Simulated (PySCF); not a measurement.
PySCF input (BP86/6-31G* (5d)):

```python
from pyscf import gto, dft

mol = gto.M(
    atom='''
    C     2.54103258    0.05132210   -0.59560414
    C     1.14791260    0.49353876   -0.85124403
    C     0.08739898   -0.19980636    0.02071572
    C     0.28301284    0.15051295    1.49606608
    C    -1.32139996    0.14446140   -0.47608797
    C    -2.44716170   -0.60875689    0.22786842
    H     3.38311664    0.69923804   -0.79448809
    H     2.74971677   -0.97736411   -0.33030100
    H     1.06782513    1.57963472   -0.72370126
    H     0.89128803    0.30998714   -1.90814341
    H     0.22630662   -1.28266885   -0.09503282
    H     1.30398554   -0.06355161    1.81538013
    H    -0.39346564   -0.41083081    2.14093727
    H     0.09940686    1.21616258    1.66292794
    H    -1.37097887   -0.06416655   -1.54931427
    H    -1.47927914    1.22369596   -0.36851189
    H    -2.29681252   -1.68933742    0.16045827
    H    -2.51269251   -0.34865773    1.28519622
    H    -3.41318877   -0.37977299   -0.22569165
    ''',
    basis='6-31g*',
    charge=0,
    spin=1,
    verbose=4,
)

mf = dft.UKS(mol, xc='bp86')
mf.grids.level = 3
mf.conv_tol = 1e-9
mf.max_cycle = 100
mf.max_memory = 1500
mf.kernel()
if not mf.converged:
    mf = mf.newton()
    mf.kernel(mf.make_rdm1())
mo, _, stable, _ = mf.stability(return_status=True)
if not stable:
    mf.kernel(mf.make_rdm1(mo, mf.mo_occ))
    stable = mf.stability(return_status=True)[2]
mf.dip_moment()
```

From the output:

```
  HOMO = -0.156436433047  LUMO = -0.0704949179184  gap/eV = 2.33859
cycle= 6 E= -236.384177027062  delta_E= -1.52e-05  |g|= 0.00119  |ddm|= 0.00716
  alpha nocc = 25  HOMO = -0.156792113207566  LUMO = 0.0681451002905251
  beta  nocc = 24  HOMO = -0.269799852414406  LUMO = -0.0706238343898842
  HOMO = -0.156792113208  LUMO = -0.0706238343899  gap/eV = 2.34476
cycle= 7 E= -236.384177680197  delta_E= -6.53e-07  |g|= 0.000678  |ddm|= 0.0024
  alpha nocc = 25  HOMO = -0.156690270683572  LUMO = 0.0681435423290759
  beta  nocc = 24  HOMO = -0.269763878451315  LUMO = -0.0704615567658236
  HOMO = -0.156690270684  LUMO = -0.0704615567658  gap/eV = 2.34640
cycle= 8 E= -236.384177915649  delta_E= -2.35e-07  |g|= 0.000214  |ddm|= 0.000873
  alpha nocc = 25  HOMO = -0.156716760739609  LUMO = 0.0681489127803152
  beta  nocc = 24  HOMO = -0.269766201379339  LUMO = -0.0704753209156777
  HOMO = -0.15671676074  LUMO = -0.0704753209157  gap/eV = 2.34675
cycle= 9 E= -236.384177970484  delta_E= -5.48e-08  |g|= 5.03e-05  |ddm|= 0.000291
  alpha nocc = 25  HOMO = -0.156713581532879  LUMO = 0.068151095286872
  beta  nocc = 24  HOMO = -0.269761563055313  LUMO = -0.0704733658767354
  HOMO = -0.156713581533  LUMO = -0.0704733658767  gap/eV = 2.34672
cycle= 10 E= -236.384177971636  delta_E= -1.15e-09  |g|= 2.66e-05  |ddm|= 7.67e-05
  alpha nocc = 25  HOMO = -0.156710020770636  LUMO = 0.0681522354601927
  beta  nocc = 24  HOMO = -0.269759588444979  LUMO = -0.0704709589731793
  HOMO = -0.156710020771  LUMO = -0.0704709589732  gap/eV = 2.34668
cycle= 11 E= -236.384177971895  delta_E= -2.59e-10  |g|= 1.46e-05  |ddm|= 4.13e-05
  alpha nocc = 25  HOMO = -0.156713464863255  LUMO = 0.0681504339831247
  beta  nocc = 24  HOMO = -0.269763875905572  LUMO = -0.0704746440772475
  HOMO = -0.156713464863  LUMO = -0.0704746440772  gap/eV = 2.34668
Extra cycle  E= -236.384177971767  delta_E= 1.28e-10  |g|= 2.15e-05  |ddm|= 3.77e-05
converged SCF energy = -236.384177971767  <S^2> = 0.75330812  2S+1 = 2.0033054
uhf_internal: lowest eigs of H = [1.0198162  1.02867363 1.03778053]
<class 'pyscf.dft.uks.UKS'> wavefunction is stable in the internal stability analysis
Dipole moment(X, Y, Z, Debye): -0.20650,  0.01269, -0.17419
```

The geometry given is a B3LYP-D3(BJ)/def2-TZVP minimum.
